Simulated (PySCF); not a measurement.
Gas-phase reaction: 3 GeH2F2 → Ge2H6 + GeF4 + F2

Energies from PySCF, thermal terms from the rigid-rotor harmonic-oscillator model, ideal gas at 1 bar. † marks an energy on the PBE0/def2-TZVP geometry and frequencies; other levels use their own. CCSD(T) freezes the core. 6-31G* has spherical d functions here. All species are closed-shell singlets. B3LYP is the form with VWN-RPA correlation. Ge: all electrons, no relativistic terms. GeH2F2: computed as isolated molecules; such fragments, hydroxides, amides, oligomers or adducts are transient or little studied in the gas. CCSD(T) isn't extrapolated to the basis-set limit; its ΔH°(298 K) is 613.6 kJ in def2-SVP and 623.9 kJ in def2-TZVPP. The harmonic model lacks anharmonicity and excited electronic states, which grow with temperature; levels with a mode under 35 cm⁻¹ are left out. Internal rotation in Ge2H6 is treated as a harmonic vibration of one conformer, which makes the entropy rough.

| level | ΔE electronic, kJ | ΔH°(298 K), kJ | ΔS°(298 K), J/K | ΔG°(1600 K), kJ |
|---|---|---|---|---|
| B3LYP/6-31G* | 599 | 595 | -25 | 620 |
| B3LYP/def2-TZVP† | 642 | 638 | -27 | 668 |
| CCSD(T)/def2-SVP† | 618 | 614 | -27 | 644 |
| CCSD(T)/def2-TZVPP† | 628 | 624 | -27 | 655 |
| M06-2X/def2-TZVP† | 691 | 687 | -27 | 718 |
| PBE/def2-TZVP† | 600 | 596 | -27 | 627 |
| LDA/def2-TZVP† | 608 | 603 | -27 | 634 |
| ωB97X-V/def2-TZVP† | 639 | 635 | -27 | 666 |
ΔH° is lowest at B3LYP/6-31G* and highest at M06-2X/def2-TZVP†. No reference value is set beside these.
